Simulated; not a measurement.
Unnamed-code run on a (110) slab of InN (cut from a parent of space group no. 216; 12 atoms in the cell): self-consistent single point.

Method: LDA (PW92), default PAW files made with PBE (plane waves; the unnamed code).

```yaml
crystal:
  lattice:
    - [4.95510, 0.00000, 0.00000]
    - [0.00000, 3.50379, 0.00000]
    - [0.00000, 0.00000, 22.75949]
  atoms:
    - { symbol: In, position: [0.00000, 0.75000, 0.38454] }
    - { symbol: In, position: [0.50000, 0.25000, 0.30756] }
    - { symbol: In, position: [0.00000, 0.75000, 0.53849] }
    - { symbol: In, position: [0.50000, 0.25000, 0.46151] }
    - { symbol: In, position: [0.00000, 0.75000, 0.69244] }
    - { symbol: In, position: [0.50000, 0.25000, 0.61546] }
    - { symbol: N, position: [0.25000, 0.75000, 0.30756] }
    - { symbol: N, position: [0.75000, 0.25000, 0.38454] }
    - { symbol: N, position: [0.25000, 0.75000, 0.46151] }
    - { symbol: N, position: [0.75000, 0.25000, 0.53849] }
    - { symbol: N, position: [0.25000, 0.75000, 0.61546] }
    - { symbol: N, position: [0.75000, 0.25000, 0.69244] }
```

Reference input (self-consistent single point, DFT, LDA (PW92), plane waves, default PAW files made with PBE): basis.ecutwfc = 420 eV; kpoints.mp_grid.grid = 3 4 1; hamiltonian.xc = lda; hamiltonian.pseudopotentials = {kind: paw} (the program's default PAW files); scf.occupations.method = fermi_dirac; scf.occupations.width = 0.02 eV. This run's input differs from it in these lines:

Input for the unnamed code:
```diff
@@ -23,3 +23,3 @@
   mp_grid:
-    grid: [3, 4, 1]
+    grid: [6, 8, 1]
 hamiltonian:
```

Output, abridged:

```
SCF iter   1: F=—  HF=-34982.146112 eV  |F-HF|=—  |Δ(HF+E_count)|=         —  Δρ=1.13e-2  dr2=5.51e-1  ethr=1.77e-3  ⟨swp⟩=7.2  Hψ=5824  notcnv=0  defer=9
all-band conjugate gradients solve this SCF's bands
preconditioner: auto → Resta (q_TF=auto, 2.198 Å⁻¹)
SCF iter   2: F=—  HF=-34982.025036 eV  |F-HF|=—  |Δ(HF+E_count)|=   1.21e-1  Δρ=4.49e-3  dr2=7.15e-2  ethr=5.10e-4  ⟨swp⟩=2.7  Hψ=2083  notcnv=0  defer=113
   [... lines left out ...]
SCF iter   6: F=—  HF=-34982.010188 eV  |F-HF|=—  |Δ(HF+E_count)|=   6.67e-5  Δρ=8.90e-5  dr2=3.72e-5  ethr=5.74e-7  ⟨swp⟩=2.0  Hψ=1540  notcnv=0  defer=113
SCF iter   7: F=—  HF=-34982.010239 eV  |F-HF|=—  |Δ(HF+E_count)|=   5.09e-5  Δρ=3.30e-5  dr2=4.95e-6  ethr=3.45e-8  ⟨swp⟩=2.0  Hψ=2117  notcnv=0  defer=113
SCF iter   8: F=—  HF=-34982.010240 eV  |F-HF|=—  |Δ(HF+E_count)|=   2.28e-7  Δρ=1.59e-5  dr2=1.11e-6  ethr=4.59e-9  ⟨swp⟩=2.0  Hψ=1883  notcnv=0  defer=113
SCF iter   9: F=-34982.010240 eV  HF=-34982.010240 eV  |F-HF|=2.22e-8  |Δ(HF+E_count)|=   7.04e-8  Δρ=3.64e-6  dr2=4.59e-8  ethr=9.26e-11  ⟨swp⟩=14.2  Hψ=6783  notcnv=0
SCF 1 converged in 9 iterations: F = -34982.010240 eV  dr2 = 4.59e-8
Free energy (F): -34982.010240 eV
Internal energy: -34982.010107 eV  (E = F + TS)
E sigma→0 (E₀):  -34982.010173 eV
Entropy (-TS):   -0.000133 eV (-0.011 meV/atom)
Fermi energy:    1.686493 eV
--- Forces (eV/Å), atoms counted from 1 ---
  atom   1  In     0.29638163    -0.00000000    -0.37252540
  atom   2  In    -1.77248494    -0.00000000     0.98536108
  atom   3  In    -0.14069201     0.00000000    -0.04383270
  atom   4  In    -0.14069201     0.00000000     0.04383270
  atom   5  In    -1.77248494    -0.00000000    -0.98536108
  atom   6  In     0.29638163    -0.00000000     0.37252540
  atom   7  N      1.13707715     0.00000000    -0.35480973
  atom   8  N      0.41739174     0.00000000    -0.32114054
   [... lines left out ...]
  atom  12  N      1.13707715     0.00000000     0.35480973
--- Stress (GPa, compression-positive) ---
       -2.668413       0.000000       0.000000
        0.000000      -2.089508       0.000000
        0.000000       0.000000      -0.967610
  P = ⅓ Tr σ = -1.9085 GPa (-19.085 kbar)
  The stress holds the Pulay correction. Without it, at fixed plane waves, as pw.x and ABINIT print it: P = -2.1201 GPa
```

The run converged in 9 iterations. Against the reference run the free energy goes down by 5.0 meV/atom, the largest force goes from 2.009 to 2.028 eV/Å and the gap on the mesh goes from 0.200 to 0.209 eV.

The starting cell has typed, rounded lattice constants, without a prior relaxation at this level. The slab is cut from that crystal, and its faces are unrelaxed. Its lattice was rescaled by up to half a per cent. Spin polarisation is off, though cut faces can carry moments; a gap of a slab can lie between surface states. Forces in this geometry exceed 1 eV/Å.

Cost on one core of a shared machine: roughly 50 s.
